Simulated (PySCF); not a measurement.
Ligand exchange on a metal centre used in film growth or etching (Zr OH-NH2). All species are isolated molecules in the gas phase. One relaxed conformer stands for each flexible species; it need not be the lowest. In the def2 sets, heavy atoms carry core potentials. All members: neutral, multiplicity 1. Level: TPSSh-D3(BJ)/def2-TZVP // PBE-D3(BJ)/def2-SVP (PySCF), beside PBE-D3(BJ)/def2-TZVP // PBE-D3(BJ)/def2-SVP (PySCF) at the same geometries. 

```csv
species,"HOMO–LUMO gap, PBE (eV)","HOMO–LUMO gap, TPSSh-D3(BJ) (eV)"
[Zr(NH2)4],4.50,5.58
[Zr(OH)2(NH2)2],4.55,5.62
[Zr(OH)(NH2)3],4.65,withheld
[Zr(OH)3(NH2)],4.84,5.89
[Zr(OH)4],6.12,7.31
```

Task: Fit y = a + b·x, y being the HOMO–LUMO gap at the first level, to the 4 complete rows by least squares, with x = the PBE value in eV. Give a, b and the rms residual, and predict the withheld value.

Result: Means of the 4 rows: x̄ = 5.0025, ȳ = 6.1 eV. Σ(x − x̄)² = 1.7325 and Σ(x − x̄)(y − ȳ) = 1.8648, so b = 1.076 and a = ȳ − b·x̄ = 0.717 eV. The rms residual is 0.021 eV. At x = 4.65 the line gives 5.72 eV. The run for [Zr(OH)(NH2)3] gave 5.68 eV, so the line is off by 0.04 eV, within twice the rms residual.

Codes: PySCF.
